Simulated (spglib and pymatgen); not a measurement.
Space group Pnma (No. 62); a = 6.6639 Å, b = 5.1505 Å, c = 12.9549 Å, α = 90.00°, β = 90.00°, γ = 90.00°

```tsv
atom	site	symmetry	x	y	z
Ag	4c	.m.	0.2633	0.2500	0.0325
Ag	4c	.m.	0.1463	0.7500	0.2518
N	4c	.m.	0.3578	0.2500	0.3530
Cl	4c	.m.	0.1035	0.2500	0.5915
O	4c	.m.	0.2091	0.2500	0.2922
O	8d	1	0.4340	0.0368	0.3836
```

Expand the sites to the full conventional cell.

28 atoms, in fractional coordinates:

```csv
atom,x,y,z
Ag,0.2367,0.7500,0.5325
Ag,0.2633,0.2500,0.0325
Ag,0.7367,0.7500,0.9675
Ag,0.7633,0.2500,0.4675
Ag,0.1463,0.7500,0.2518
Ag,0.3537,0.2500,0.7518
Ag,0.6463,0.7500,0.2482
Ag,0.8537,0.2500,0.7482
N,0.1422,0.7500,0.8530
N,0.3578,0.2500,0.3530
N,0.6422,0.7500,0.6470
N,0.8578,0.2500,0.1470
Cl,0.1035,0.2500,0.5915
Cl,0.3965,0.7500,0.0915
Cl,0.6035,0.2500,0.9085
Cl,0.8965,0.7500,0.4085
O,0.2091,0.2500,0.2922
O,0.2909,0.7500,0.7922
O,0.7091,0.2500,0.2078
O,0.7909,0.7500,0.7078
O,0.0660,0.5368,0.8836
O,0.0660,0.9632,0.8836
O,0.4340,0.0368,0.3836
O,0.4340,0.4632,0.3836
O,0.5660,0.5368,0.6164
O,0.5660,0.9632,0.6164
O,0.9340,0.0368,0.1164
O,0.9340,0.4632,0.1164
```

Structure: Materials Project mp-557303, relaxed with DFT. Worked out with spglib and pymatgen to 0.01 Å.
